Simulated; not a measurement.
Unnamed-code run on MgSe (P1, 2 atoms in the cell): self-consistent single point

Method: PBEsol, default PAW files made with PBE (plane waves; the unnamed code).

Input:

Input for the unnamed code:
```yaml
# MgSe
crystal:
  lattice:
    - [1.912863, 1.104392, 3.273856]
    - [-1.912863, 1.104392, 3.273856]
    - [0.000000, -2.208784, 3.273856]
  atoms:
    - { symbol: Mg, position: [0.782938, 0.762269, 0.765888] }
    - { symbol: Se, position: [0.217062, 0.237731, 0.234112] }
basis:
  ecutwfc: 420.0
kpoints:
  mp_grid:
    grid: [11, 11, 11]
hamiltonian:
  xc: pbesol
  pseudopotentials:
    kind: paw
scf:
  occupations:
    method: methfessel_paxton
    width: 0.05
output:
  forces: true
  eigenvalues: true
  stress: true
```

Output, abridged:

```
WARN dft: RAYON_NUM_THREADS=1 ignored (pool sized by the plan → 1); use --threads N
Pseudopotentials: kind: paw
Pseudopotential: Mg, paw, valence charge 10
Pseudopotential: Se, paw, valence charge 16
Crystal: 2 atoms, lattice volume = 41.497 Å³
Basis set: ecut = 420 eV, 827 PW (Γ), exchange–correlation on 54×54×54 points (8 copies of the dense FFT grid, shifted against one another)
Bands: 17, of which v1, the nominal top of the filled ones, is band 13 counted from 1 (12 counted from 0)
Symmetry: 1 space group operations
Space group: P1 (ITA 1), of the structure as read, at distance tolerance 3.5e-5 Å
k-points: 666 of 1331 (time reversal used)
PAW frozen core: Mg, regenerated for the run's functional, and the local potential with it
PAW frozen core: Se, regenerated for the run's functional, and the local potential with it
Initial density: superposition of atomic densities (neutral atoms: chi_scale 0, normalization atom), corrected by the library's trained network
Initial wavefunctions: pseudopotential atomic-orbital guess
Eigensolver: davidson
Functional: x = pbesol(κ = 0.804, μ = 0.12345679012345678), c = pbesol(β = 0.046)
SCF iter   1: F=—  HF=-7338.580338 eV  |F-HF|=—  |Δ(HF+E_count)|=         —  Δρ=2.51e-3  dr2=3.05e-3  ethr=1.77e-3  ⟨swp⟩=5.9  Hψ=55484  notcnv=0
all-band conjugate gradients solve this SCF's bands
preconditioner: auto → none
SCF iter   2: F=—  HF=-7338.578582 eV  |F-HF|=—  |Δ(HF+E_count)|=   1.76e-3  S|Δr|=    0.00e0  Δρ=1.02e-3  dr2=2.82e-4  ethr=1.17e-5  ⟨swp⟩=2.2  Hψ=22764  notcnv=0
SCF iter   3: F=—  HF=-7338.578579 eV  |F-HF|=—  |Δ(HF+E_count)|=   3.27e-6  S|Δr|=    0.00e0  Δρ=3.13e-4  dr2=2.36e-5  ethr=1.09e-6  ⟨swp⟩=2.0  Hψ=17594  notcnv=0
SCF iter   4: F=—  HF=-7338.578585 eV  |F-HF|=—  |Δ(HF+E_count)|=   6.38e-6  S|Δr|=    0.00e0  Δρ=7.65e-5  dr2=1.19e-6  ethr=9.08e-8  ⟨swp⟩=1.9  Hψ=12729  notcnv=0
SCF iter   5: F=-7338.578586 eV  HF=-7338.578586 eV  |F-HF|=1.16e-9  |Δ(HF+E_count)|=   5.15e-7  S|Δr|=    0.00e0  Δρ=4.60e-6  dr2=5.29e-9  ethr=3.85e-10  ⟨swp⟩=5.9  Hψ=51074  notcnv=0
SCF 1 converged in 5 iterations: F = -7338.578586 eV  dr2 = 5.29e-9
SCF converged after 5 iterations
Stability not checked (fill_not_monotonic)
Free energy (F): -7338.578586 eV
Harris-Foulkes:  -7338.578586 eV  (|F-HF|=1.16e-9)
Internal energy: -7338.578586 eV  (E = F + TS)
E sigma→0 (E₀):  -7338.578586 eV
Fermi energy:    8.312552 eV
Step filling:    the computed levels leave a gap of 1.8609 eV = 37.2 smearing widths
--- Per-component energies (eV) ---
  E_band       = -708.646662
  E_kinetic    = 197.333288
  E_local      = -3902.151231  (includes V_loc(G=0)·N_el)
  E_nonlocal   = -497.753525
  E_hartree    = 1719.647779
  E_xc         = -133.707499
  E_vxc        = -137.541609  (∫ρ·V_xc dr)
  E_paw        = -2148.458709  (= ΣΔE_a)
  E_vpaw       = 192.169604  (= ΣTr[D̂ρ^β])
  E_aug_tail   = -0.000598  (compensation charges beyond the density's cutoff)
  E_ewald      = -2574.555402
  E_core_change = 1.067313  (= ΣΔE_core)
  E_smearing   = 0.000000  (= −TS)
  E_closure    = -0.000000  (closes the sum)
  Σ components = -7338.578586   (vs F -7338.578586, Δ=0.00e0)
--- Forces (eV/Å), atoms counted from 1 ---
  atom   1  Mg    -0.30678666    -0.09391806    -0.90682965
  atom   2  Se     0.30678357     0.09391753     0.90676712
  max |Σ_I F_I| component: 6.25e-5 eV/Å
--- Stress (GPa, compression-positive) ---
        3.775345      -1.519088       1.599460
       -1.519088       4.822933       0.490506
        1.599461       0.490506      -0.969102
  P = ⅓ Tr σ = 2.5431 GPa (25.431 kbar)
  The stress holds the Pulay correction. Without it, at fixed plane waves, as pw.x and ABINIT print it: P = 2.5329 GPa
--- Band table (eV; the first three rows and the last of 666) ---
  k-point 0: bands = ["-67.4991", "-38.8690", "-38.8686", "-38.8662", "-38.8570", "-38.8562", "-34.4493", "-34.4364", "-34.4332", "-5.5391", "7.1175", "7.2809", "7.3826", "9.6557", "14.3108", "14.8832", "14.9129"]
  k-point 1: bands = ["-67.4990", "-38.8690", "-38.8686", "-38.8662", "-38.8569", "-38.8561", "-34.4493", "-34.4365", "-34.4334", "-5.4691", "6.5621", "7.1005", "7.2910", "10.2496", "14.3275", "14.7278", "15.0792"]
  k-point 2: bands = ["-67.4990", "-38.8690", "-38.8686", "-38.8661", "-38.8569", "-38.8560", "-34.4494", "-34.4369", "-34.4340", "-5.2704", "5.3105", "6.9796", "7.1329", "10.9902", "14.2521", "14.7534", "15.0868"]
  k-point 665: bands = ["-67.4989", "-38.8692", "-38.8687", "-38.8657", "-38.8564", "-38.8560", "-34.4502", "-34.4395", "-34.4337", "-4.4267", "2.6440", "6.2345", "6.5792", "11.4140", "12.7954", "13.8864", "16.0856"]
```

The run converged in 5 iterations.

The starting cell was generated: these elements placed on a structure prototype, without a prior relaxation; it need not be a known phase or ordering of this composition. Its atoms were displaced at random. The unnamed code's pressure includes its estimate of the finite-basis (Pulay) stress.
